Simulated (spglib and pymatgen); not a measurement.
Space group P6₃mc (No. 186); a = b = 9.8804 Å, c = 6.1373 Å, α = β = 90.00°, γ = 120.00°

| atom | site | symmetry | x | y | z |
|---|---|---|---|---|---|
| Ce | 2b | 3m. | 0.3333 | 0.6667 | 0.0466 |
| Ce | 6c | .m. | 0.1284 | 0.2568 | 0.2525 |
| Ce | 6c | .m. | 0.5375 | 0.0750 | 0.0440 |
| Ir | 6c | .m. | 0.3737 | 0.1868 | 0.3016 |

The cell is strained by -3 % along [110]; perpendicular directions and fractional coordinates are kept.

What space group results, and how do the sites split?

Orthorhombic, point group mm2 (order 4, from 12), Pearson symbol oS40. (No energy is implied.) Sites in one of the equivalent settings:

Space group Cmc2₁ (No. 36); a = 9.584 Å, b = 17.113 Å, c = 6.137 Å, α = β = γ = 90.00°

```json
[
 {"atom": "Ce", "site": "4a", "symmetry": "m..", "x": "0.0000", "y": "0.3333", "z": "0.4534"},
 {"atom": "Ce", "site": "8b", "symmetry": "1", "x": "0.3074", "y": "0.4358", "z": "0.2475"},
 {"atom": "Ce", "site": "4a", "symmetry": "m..", "x": "0.0000", "y": "0.1284", "z": "0.2475"},
 {"atom": "Ce", "site": "8b", "symmetry": "1", "x": "0.3063", "y": "0.2312", "z": "0.4560"},
 {"atom": "Ce", "site": "4a", "symmetry": "m..", "x": "0.0000", "y": "0.5375", "z": "0.4560"},
 {"atom": "Ir", "site": "8b", "symmetry": "1", "x": "0.2803", "y": "0.0934", "z": "0.1984"},
 {"atom": "Ir", "site": "4a", "symmetry": "m..", "x": "0.0000", "y": "0.1868", "z": "0.6984"}
]
```

Coordinates from mp-1106112 of the Materials Project (computed, not measured). By spglib and pymatgen, symprec 0.01 Å.
